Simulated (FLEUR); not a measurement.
**Collinear magnetic orders of Fe2 on Ir4 111 with FLEUR**

Does Fe2 on Ir4 111 prefer parallel or opposed moments?

Main program and level: FLEUR MaX-R8.1; PBE; all-electron FLAPW film, Dirac cores, scalar-relativistic bands.

### 1. Starting point

The cell holds 6 atoms: 4 Ir and 2 Fe. Its edges and angles: a = 2.715 Å, b = 2.715 Å, c = 22.534 Å, α = 90.0°, β = 90.0°, γ = 120.0°. Ideal sites on the substrate's mesh, layer spacings from atomic volumes, unrelaxed. Vacuum lies along c.

Coordinates:

```cif
data_structure
_symmetry_space_group_name_H-M 'P 1'
_symmetry_Int_Tables_number 1
_cell_length_a 2.7146
_cell_length_b 2.7146
_cell_length_c 22.5340
_cell_angle_alpha 90.000
_cell_angle_beta 90.000
_cell_angle_gamma 120.000
_cell_volume 143.81
loop_
_atom_site_label
_atom_site_type_symbol
_atom_site_fract_x
_atom_site_fract_y
_atom_site_fract_z
_atom_site_occupancy
Ir1 Ir 0.00000 0.00000 0.26626 1
Ir2 Ir 0.33333 0.66667 0.36466 1
Ir3 Ir 0.66667 0.33333 0.46306 1
Ir4 Ir 0.00000 0.00000 0.56146 1
Fe5 Fe 0.33333 0.66667 0.65168 1
Fe6 Fe 0.66667 0.33333 0.73374 1
```

### 2. Run 1 (ferro ++)

The parallel start comes first: it shows whether parallel moments hold.

inpgen writes inp.xml from crystal.txt; cutoffs, mixing, functional, smearing and local orbitals are then set in the file. The k list default-1 (kpts.xml, not shown) is a Γ-centred 18×18×1 mesh; where the ranks do not divide the number of points, some are split in two of half the weight.

Input file inp.xml:

```
<?xml version="1.0" encoding="UTF-8" standalone="no"?>
<fleurInput fleurInputVersion="0.39">
   <comment>
      FeIr2
   </comment>
   <calculationSetup>
      <cutoffs Kmax="3.76" Gmax="11.3" GmaxXC="11.3" numbands="0"/>
      <scfLoop itmax="150" minDistance="0.00002" maxIterBroyd="15" imix="Anderson" alpha="0.03" precondParam="0.0" spinf="2.0" sdNocoIR="T"/>
      <coreElectrons ctail="T" frcor="F" kcrel="0" coretail_lmax="0"/>
      <xcFunctional name="pbe" relativisticCorrections="F"/>
      <magnetism jspins="2"/>
      <soc l_soc="F" theta="0.0" phi="0.0" spav="F"/>
      <expertModes spex="0" secvar="F"/>
      <geometryOptimization l_f="F" forcealpha="1.0" forcemix="BFGS" epsdisp="0.00001" epsforce="0.00001"/>
      <ldaU l_linMix="F" mixParam="0.05" spinf="1.0"/>
   </calculationSetup>
   <cell>
      <bzIntegration valenceElectrons="92.0" mode="hist" fermiSmearingEnergy="0.00183747">
         <kPointListSelection listName="default-1"/>
         <xi:include xmlns:xi="http://www.w3.org/2001/XInclude" href="kpts.xml"> </xi:include>
      </bzIntegration>
      <xi:include xmlns:xi="http://www.w3.org/2001/XInclude" href="sym.xml"> </xi:include>
      <filmLattice scale="1.0" dVac="25.57" dTilda="28.07">
         <bravaisMatrixFilm>
            <row-1>    5.1298185885041327    -0.0000005132685127</row-1>
            <row-2>   -2.5649088497506876     4.4425534710882868</row-2>
         </bravaisMatrixFilm>
         <vacuumEnergyParameters vacuum="1" spinUp="-.25" spinDown="-.25"/>
         <vacuumEnergyParameters vacuum="2" spinUp="-.25" spinDown="-.25"/>
      </filmLattice>
   </cell>
   <atomSpecies>
      <species name="Iridium (Ir)" element="Ir" atomicNumber="77">
         <mtSphere radius="2.43" gridPoints="803" logIncrement="0.017"/>
         <atomicCutoffs lmax="10" lnonsphr="8"/>
         <electronConfig flipSpins="F">
            <coreConfig>(1s1/2) (2s1/2) (2p1/2) (2p3/2) (3s1/2) (3p1/2) (3p3/2) (4s1/2) (3d3/2) (3d5/2) (4p1/2) (4p3/2) (5s1/2) (4d3/2) (4d5/2) (4f5/2) (4f7/2)</coreConfig>
            <valenceConfig>(5p1/2) (5p3/2) (6s1/2) (5d3/2) (5d5/2)</valenceConfig>
            <stateOccupation state="(5d3/2)" spinUp="1.400000" spinDown="1.400000"/>
            <stateOccupation state="(5d5/2)" spinUp="2.100000" spinDown="2.100000"/>
         </electronConfig>
         <energyParameters s="6" p="6" d="5" f="5"/>
         <lo type="SCLO" l="1" n="5" eDeriv="0"/>
      </species>
      <species name="Iron (Fe) 2.600" element="Fe" atomicNumber="26">
         <mtSphere radius="2.18" gridPoints="721" logIncrement="0.017"/>
         <atomicCutoffs lmax="8" lnonsphr="6"/>
         <electronConfig flipSpins="F">
            <coreConfig>(1s1/2) (2s1/2) (2p1/2) (2p3/2)</coreConfig>
            <valenceConfig>(3s1/2) (3p1/2) (3p3/2) (4s1/2) (3d3/2) (3d5/2)</valenceConfig>
            <stateOccupation state="(3d3/2)" spinUp="1.3" spinDown="1.1"/>
            <stateOccupation state="(3d5/2)" spinUp="3.0" spinDown="0.6"/>
         </electronConfig>
         <energyParameters s="4" p="4" d="3" f="4"/>
         <lo type="SCLO" l="0" n="3" eDeriv="0"/>
         <lo type="SCLO" l="1" n="3" eDeriv="0"/>
      </species>
   </atomSpecies>
   <atomGroups>
      <atomGroup species="Iridium (Ir)">
         <filmPos label="                   1">.0000000000 .0000000000 -9.9532073973</filmPos>
         <force calculate="T" relaxXYZ="TTT"/>
      </atomGroup>
      <atomGroup species="Iridium (Ir)">
         <filmPos label="                   2">1.000/3.000 -1.000/3.000 -5.7631564498</filmPos>
         <force calculate="T" relaxXYZ="TTT"/>
      </atomGroup>
      <atomGroup species="Iridium (Ir)">
         <filmPos label="                   3">-1.000/3.000 1.000/3.000 -1.5731055022</filmPos>
         <force calculate="T" relaxXYZ="TTT"/>
      </atomGroup>
      <atomGroup species="Iridium (Ir)">
         <filmPos label="                   4">.0000000000 .0000000000 2.6169454453</filmPos>
         <force calculate="T" relaxXYZ="TTT"/>
      </atomGroup>
      <atomGroup species="Iron (Fe) 2.600">
         <filmPos label="                   5">1.000/3.000 -1.000/3.000 6.4590497451</filmPos>
         <force calculate="T" relaxXYZ="TTT"/>
      </atomGroup>
      <atomGroup species="Iron (Fe) 2.600">
         <filmPos label="                   6">-1.000/3.000 1.000/3.000 9.9532073973</filmPos>
         <force calculate="T" relaxXYZ="TTT"/>
      </atomGroup>
   </atomGroups>
   <output dos="F" band="F" slice="F">
      <bandDOS minEnergy="-.5*Htr" maxEnergy="0.5*Htr" sigma="0.015" storeEVData="T"/>
      <plotting iplot="0" polar="F">
         <plot TwoD="T" vec1="  1.0  0.0  0.0" vec2="  0.0  1.0  0.0" vec3="  0.0  0.0  1.0" zero="  0.0  0.0 -0.5" file="plot"/>
      </plotting>
      <moessbauerParams electricFieldGradient="F" isomerShift="F" coreHyperfine="F" valenceHyperfine="F"/>
   </output>
</fleurInput>
```

Input file crystal.txt:

```
FeIr2
&input film=T cartesian=F /
2.71458309314  -0.00000027161  0.00000000000
-1.35729131135  2.35089805515  0.00000000000
0.00000000000  0.00000000000  1.00000000000
1.8897261246
1.0 1.0 1.0

6
77 0.00000000000  0.00000000000  -9.95320739730
77 0.33333333333  0.66666666667  -5.76315644977
77 0.66666666667  0.33333333333  -1.57310550224
77 0.00000000000  0.00000000000  2.61694544529
26 0.33333333333  0.66666666667  6.45904974514 : 2.600
26 0.66666666667  0.33333333333  9.95320739730 : 2.600

&kpt div1=18 div2=18 div3=1 gamma=T /
```

Launch:

```sh
> OMP_NUM_THREADS=1 inpgen -f crystal.txt > inpgen.log  # inp.xml is then edited as shown
> OMP_NUM_THREADS=1 mpirun -n 8 fleur_MPI > fleur.log
```

Output:

```text
Welcome to FLEUR        (www.flapw.de)
      MaX-Release 8.1          (www.max-centre.eu)

 ========== k-point set info ==========
 Selected k-point list: default-1
 k-point list type: mesh
 0 x 0 x 0
 Number of k points: 40

 ------------Calculation Setup---------------------------
 Number of MPI-tasks      :            8
 Number of PE/node        :            8
 Number of OMP-threads    :            1
 k-points in parallel     :            8
 pe's per k-point         :            1
 No of k-point loops      :            5
 Eigenvalue solver        :       lapack
 Number of basis functions:          633
 Approximate size of matrices (H+S) per k-point:         0.012 GB
 --------------------------------------------------------
 Iteration:     1   Distance:      30.13970178 me/bohr^3
 Iteration:     2   Distance:     100.80760330 me/bohr^3
 Iteration:     3   Distance:      22.78000853 me/bohr^3
 Iteration:     4   Distance:      26.29477958 me/bohr^3
 Iteration:     5   Distance:      19.59148299 me/bohr^3
 Iteration:     6   Distance:      11.77228309 me/bohr^3
 Iteration:     7   Distance:      13.04879986 me/bohr^3
 Iteration:     8   Distance:      11.73617607 me/bohr^3
 Iteration:     9   Distance:       8.65907214 me/bohr^3
 Iteration:    10   Distance:      14.78127358 me/bohr^3
[... 60 iterations left out ...]
 Iteration:    71   Distance:       0.00018046 me/bohr^3
 Iteration:    72   Distance:       0.00149864 me/bohr^3
 Iteration:    73   Distance:       0.00015603 me/bohr^3
 Iteration:    74   Distance:       0.00011838 me/bohr^3
 Iteration:    75   Distance:       0.00006685 me/bohr^3
 Iteration:    76   Distance:       0.00002765 me/bohr^3
 Iteration:    77   Distance:       0.00002982 me/bohr^3
 Iteration:    78   Distance:       0.00002615 me/bohr^3
 Iteration:    79   Distance:       0.00002073 me/bohr^3
 Iteration:    80   Distance:       0.00001248 me/bohr^3

 ********************************************************************
 Run finished successfully
 Stop message:
   all done
 ********************************************************************

--- out.xml (last complete iteration) ---
<iteration numberForCurrentRun="   80" overallNumber="   80">
         [... left out ...]
         <bandgap value="0.0006046854" units="eV"/>
         <sumValenceSingleParticleEnergies value="-100.9410638759" units="Htr"/>
         <FermiEnergy value="-0.1577043410" units="Htr"/>
         <valenceDensity>
            <mtCharges spin="1">
               <mtCharge atomType="1" total="6.5596385" s="0.2323060" p="3.1455504" d="3.1494967" f="0.0250580"/>
               <mtCharge atomType="2" total="6.6191175" s="0.2293918" p="3.1882754" d="3.1536950" f="0.0379442"/>
               <mtCharge atomType="3" total="6.5942937" s="0.2312096" p="3.1903549" d="3.1258798" f="0.0370940"/>
               <mtCharge atomType="4" total="6.6799639" s="0.2384244" p="3.1876265" d="3.2096440" f="0.0346741"/>
               <mtCharge atomType="5" total="8.5465706" s="1.1593945" p="3.1393663" d="4.2331887" f="0.0114938"/>
               <mtCharge atomType="6" total="8.6170298" s="1.1594354" p="3.0926361" d="4.3569383" f="0.0061903"/>
            </mtCharges>
            <mtCharges spin="2">
               <mtCharge atomType="1" total="6.5667519" s="0.2320947" p="3.1455435" d="3.1567557" f="0.0251171"/>
               <mtCharge atomType="2" total="6.6389745" s="0.2290216" p="3.1874864" d="3.1746227" f="0.0379758"/>
               <mtCharge atomType="3" total="6.6821002" s="0.2335389" p="3.1902268" d="3.2119748" f="0.0366703"/>
               <mtCharge atomType="4" total="6.6157759" s="0.2439204" p="3.1952766" d="3.1353314" f="0.0326178"/>
               <mtCharge atomType="5" total="6.0313641" s="1.1593374" p="3.1533693" d="1.7068189" f="0.0094093"/>
               <mtCharge atomType="6" total="5.8325190" s="1.1589588" p="3.1006401" d="1.5670440" f="0.0049108"/>
            </mtCharges>
            <spinDependentCharge spin="1" total="48.6361134" interstitial="4.9010654" mtSpheres="43.6166141" vacuum1="0.0522413" vacuum2="0.0661927"/>
            <spinDependentCharge spin="2" total="43.3638868" interstitial="4.8904125" mtSpheres="38.3674856" vacuum1="0.0386114" vacuum2="0.0673773"/>
            <totalCharge value="92.0000002903"/>
         </valenceDensity>
         [... left out ...]
         <allElectronCharges>
            <spinDependentCharge spin="1" total="182.6361134" interstitial="4.9059944" mtSpheres="177.6116792" vacuum1="0.0522413" vacuum2="0.0661986"/>
            <spinDependentCharge spin="2" total="177.3638868" interstitial="4.8953445" mtSpheres="172.3625478" vacuum1="0.0386114" vacuum2="0.0673832"/>
            <totalCharge value="360.0000002214"/>
         </allElectronCharges>
         <magneticMomentsInMTSpheres units="muBohr">
            <globalMagMoment atomType="1" vec="0.00000   0.00000  -0.00711"/>
            <localMagMoment atomType="1" vec="0.00000   0.00000  -0.00711"/>
            <globalMagMoment atomType="2" vec="0.00000   0.00000  -0.01986"/>
            <localMagMoment atomType="2" vec="0.00000   0.00000  -0.01986"/>
            <globalMagMoment atomType="3" vec="0.00000   0.00000  -0.08781"/>
            <localMagMoment atomType="3" vec="0.00000   0.00000  -0.08781"/>
            <globalMagMoment atomType="4" vec="0.00000   0.00000   0.06419"/>
            <localMagMoment atomType="4" vec="0.00000   0.00000   0.06419"/>
            <globalMagMoment atomType="5" vec="0.00000   0.00000   2.51521"/>
            <localMagMoment atomType="5" vec="0.00000   0.00000   2.51521"/>
            <globalMagMoment atomType="6" vec="0.00000   0.00000   2.78451"/>
            <localMagMoment atomType="6" vec="0.00000   0.00000   2.78451"/>
         </magneticMomentsInMTSpheres>
         <moessbauerParams unitsHFF="kG" unitsIS="e/bohr^3" unitsEFG="Htr/bohr^2">
         </moessbauerParams>
         <totalEnergy value="   -73978.1049363911" units="Htr">
            <sumOfEigenvalues value="   -45513.2932922577">
               <coreElectrons value="-45412.3522283818"/>
               <valenceElectrons value="-100.9410638759"/>
            </sumOfEigenvalues>
            <densityCoulombPotentialIntegral value="-127541.6773310238"/>
            <densityEffectivePotentialIntegral value="-129514.7802109039"/>
            <chargeDenXCDenIntegral value="-1508.6819786667"/>
            <FockExchangeEnergyValence value="0.0000000000"/>
            <FockExchangeEnergyCore value="0.0000000000"/>
            <atomTypeDependentContributions atomType="1">
               <electronNucleiInteractionDifferentMTs value="22391.9736430690"/>
               <MadelungTerm value="-21.5549070331"/>
            </atomTypeDependentContributions>
            <atomTypeDependentContributions atomType="2">
               <electronNucleiInteractionDifferentMTs value="22394.4269316004"/>
               <MadelungTerm value="-18.3715455694"/>
            </atomTypeDependentContributions>
            <atomTypeDependentContributions atomType="3">
               <electronNucleiInteractionDifferentMTs value="22394.8189353980"/>
               <MadelungTerm value="-18.1010405390"/>
            </atomTypeDependentContributions>
            <atomTypeDependentContributions atomType="4">
[... rest left out ...]
```

Run time: 4.9 min. Hardware: 8 MPI ranks of INTEL XEON PLATINUM 8581C at 2.10GHz (Emerald Rapids), shared host; peak memory 1.1 GiB.

Spin moment in the muffin-tin sphere by atom:

```csv
atom,spin moment in the muffin-tin sphere (μB)
Ir1,-0.01
Ir2,-0.02
Ir3,-0.09
Ir4,0.06
Fe5,2.52
Fe6,2.78
```

Numbers from this step:

```
free energy                                                       : -2013046.8481 eV
program's band gap on this mesh (in a metal only a level spacing) : 6.05e-4 eV
magnetization                                                     : 5.272 μB
final state                                                       : ferromagnetic, with opposed induced moments
```

After 80 cycles the largest moment stands at 2.78 μB.

(Part 1 of 2 ends here.)

[Logs and program files are shortened in this print: banners, set-up blocks, solver, clock and traceback lines can be left out without a mark of their own.]

[Logs are printed without paths, hosts, clocks, repeated set-up lines and the standing remarks that a program may print on its own settings, such as how far it seeks lower states.]

[Hosts, paths, dates, database ids (printed as entryN), source tags and the programs' standing remarks are cut or masked in the printed files.]

[Where a cell is said to come from a database of computed structures, the database is the Materials Project.]
